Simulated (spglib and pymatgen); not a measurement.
## SrZn$_{2}$: a form to analyse

The cell below is in an arbitrary setting: basis, origin, orientation and order of atoms are not standard.

```
SrZn2
1.0
    0.00000    -7.72950     0.00000
    4.74030     0.00000     0.00000
    0.00000     0.00000     7.66075
Sr Zn
4 8
Cartesian
  4.14933  -2.44445   7.34421
  1.77918  -6.30920   3.51383
  1.77918  -2.44445   2.69459
  4.14933  -6.30920   6.52497
  4.14933  -3.84427   4.35743
  4.14933  -4.90939   1.85099
  1.77918  -7.70902   0.52706
  4.14933  -1.04464   4.35743
  4.14933  -7.70902   1.85099
  1.77918  -4.90939   0.52706
  1.77918  -1.04464   5.68137
  1.77918  -3.84427   5.68137
```

Reduce this cell to its standard setting and name the space group.

Orthorhombic, point group mmm, Pearson symbol oI12; the primitive cell holds 6 atoms. Sites, in one of the equivalent choices of origin:

Space group Imma (No. 74); a = 4.7403 Å, b = 7.7295 Å, c = 7.6608 Å, α = β = γ = 90.00°

```tsv
atom	site	symmetry	x	y	z
Sr	4e	mm2	0.0000	0.2500	0.0535
Zn	8h	m..	0.0000	0.0689	0.6636
```

Coordinates from mp-569426 of the Materials Project (computed, not measured). By spglib and pymatgen, symprec 0.01 Å.
